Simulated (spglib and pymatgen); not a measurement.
# Na₂PbO₂ in Pbcn

Space group Pbcn (No. 60); a = 16.719 Å, b = 6.886 Å, c = 5.950 Å, α = 90.00°, β = 90.00°, γ = 90.00°

```
atom  site  symmetry       x       y       z
----  ----  --------  ------  ------  ------
Na      8d         1  0.3657  0.3728  0.0836
Na      4c       .2.  0.0000  0.6230  0.2500
Na      4c       .2.  0.0000  0.1321  0.2500
Pb      8d         1  0.1630  0.3642  0.0684
O       8d         1  0.5857  0.3533  0.0640
O       8d         1  0.0963  0.3974  0.3912
```

Generate every atomic position in the conventional cell.

40 atoms, in fractional coordinates:

| atom | x | y | z |
|---|---|---|---|
| Na | 0.1343 | 0.1272 | 0.5836 |
| Na | 0.1343 | 0.8728 | 0.0836 |
| Na | 0.3657 | 0.3728 | 0.0836 |
| Na | 0.3657 | 0.6272 | 0.5836 |
| Na | 0.6343 | 0.3728 | 0.4164 |
| Na | 0.6343 | 0.6272 | 0.9164 |
| Na | 0.8657 | 0.1272 | 0.9164 |
| Na | 0.8657 | 0.8728 | 0.4164 |
| Na | 0.0000 | 0.3770 | 0.7500 |
| Na | 0.0000 | 0.6230 | 0.2500 |
| Na | 0.5000 | 0.1230 | 0.2500 |
| Na | 0.5000 | 0.8770 | 0.7500 |
| Na | 0.0000 | 0.1321 | 0.2500 |
| Na | 0.0000 | 0.8679 | 0.7500 |
| Na | 0.5000 | 0.3679 | 0.7500 |
| Na | 0.5000 | 0.6321 | 0.2500 |
| Pb | 0.1630 | 0.3642 | 0.0684 |
| Pb | 0.1630 | 0.6358 | 0.5684 |
| Pb | 0.3370 | 0.1358 | 0.5684 |
| Pb | 0.3370 | 0.8642 | 0.0684 |
| Pb | 0.6630 | 0.1358 | 0.9316 |
| Pb | 0.6630 | 0.8642 | 0.4316 |
| Pb | 0.8370 | 0.3642 | 0.4316 |
| Pb | 0.8370 | 0.6358 | 0.9316 |
| O | 0.0857 | 0.1467 | 0.9360 |
| O | 0.0857 | 0.8533 | 0.4360 |
| O | 0.4143 | 0.3533 | 0.4360 |
| O | 0.4143 | 0.6467 | 0.9360 |
| O | 0.5857 | 0.3533 | 0.0640 |
| O | 0.5857 | 0.6467 | 0.5640 |
| O | 0.9143 | 0.1467 | 0.5640 |
| O | 0.9143 | 0.8533 | 0.0640 |
| O | 0.0963 | 0.3974 | 0.3912 |
| O | 0.0963 | 0.6026 | 0.8912 |
| O | 0.4037 | 0.1026 | 0.8912 |
| O | 0.4037 | 0.8974 | 0.3912 |
| O | 0.5963 | 0.1026 | 0.6088 |
| O | 0.5963 | 0.8974 | 0.1088 |
| O | 0.9037 | 0.3974 | 0.1088 |
| O | 0.9037 | 0.6026 | 0.6088 |

Coordinates from mp-27622 of the Materials Project (computed, not measured). Worked out with spglib and pymatgen to 0.01 Å.
